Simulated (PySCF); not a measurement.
Gas-phase reaction: TiCl3OH + HCl → TiCl4 + 2 H + O

Energies from PySCF (xtb for GFN2), thermal terms from the rigid-rotor harmonic-oscillator model, ideal gas at 1 bar. † marks an energy on the PBE0/def2-TZVP geometry and frequencies; other levels use their own. Open shells (unrestricted): H (multiplicity 2), O (multiplicity 3); the rest are closed-shell singlets. GFN2 has no spin-polarisation term. Spin-orbit splitting is ignored; it lowers the true energy and changes the entropy of O. TiCl3OH: computed as isolated molecules; such fragments, hydroxides, amides, oligomers or adducts are transient or little studied in the gas. Warning, point group unlike the PBE0 one: TiCl3OH (GFN2-xTB).

```json
[
 {"level": "BLYP/def2-TZVP†", "ΔH°(298 K), kJ": "(withheld)"},
 {"level": "GFN2-xTB", "ΔH°(298 K), kJ": "1314"},
 {"level": "PBE/def2-SVP", "ΔH°(298 K), kJ": "909"},
 {"level": "PBE0/def2-QZVP†", "ΔH°(298 K), kJ": "(withheld)"},
 {"level": "r2SCAN/def2-TZVP†", "ΔH°(298 K), kJ": "894"},
 {"level": "LDA/def2-TZVP†", "ΔH°(298 K), kJ": "(withheld)"}
]
```

Complete the blanks.


- BLYP/def2-TZVP†, ΔH°(298 K), kJ: 908
- PBE0/def2-QZVP†, ΔH°(298 K), kJ: 891
- LDA/def2-TZVP†, ΔH°(298 K), kJ: 1049
